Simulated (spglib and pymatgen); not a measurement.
Space group Fm-3m (No. 225); a = b = c = 10.496 Å, α = β = γ = 90.00°

```csv
atom,site,symmetry,x,y,z
Zr,8c,-43m,0.2500,0.2500,0.2500
Ni,4a,m-3m,0.0000,0.0000,0.0000
Ni,32f,.3m,0.3859,0.3859,0.3859
Ni,48h,m.m2,0.0000,0.1695,0.1695
B,24e,4m.m,0.0000,0.0000,0.2688
```

**Question.** Which lines does a powder of this crystal give with Fe Kα radiation (λ = 1.93735 Å)?

**Answer.** Simulated powder pattern, Fe Kα, λ = 1.93735 Å (kinematic, ideal powder, no thermal factors, no anomalous dispersion; the 30 strongest lines at most, above 1 %, up to 2θ = 90°):

| 2θ (°) | d (Å) | I/Imax (%) | hkl |
|---|---|---|---|
| 21.27 | 5.248 | 1.1 | (200) |
| 35.65 | 3.165 | 1.0 | (311) |
| 43.33 | 2.624 | 2.9 | (400) |
| 48.75 | 2.347 | 38 | (420) |
| 53.76 | 2.143 | 37 | (422) |
| 57.31 | 2.020 | 100 | (333)+(511) |
| 62.94 | 1.855 | 23 | (440) |
| 66.18 | 1.774 | 26 | (531) |
| 67.25 | 1.749 | 7.5 | (600)+(442) |
| 71.42 | 1.660 | 3.6 | (620) |
| 74.48 | 1.601 | 2.3 | (533) |
| 75.49 | 1.582 | 10 | (622) |
| 82.46 | 1.470 | 1.3 | (711)+(551) |

The structure is the DFT-relaxed one (GGA, GGA+U or r2SCAN) of Materials Project entry mp-5172. Analysis: spglib and pymatgen, 0.01 Å.
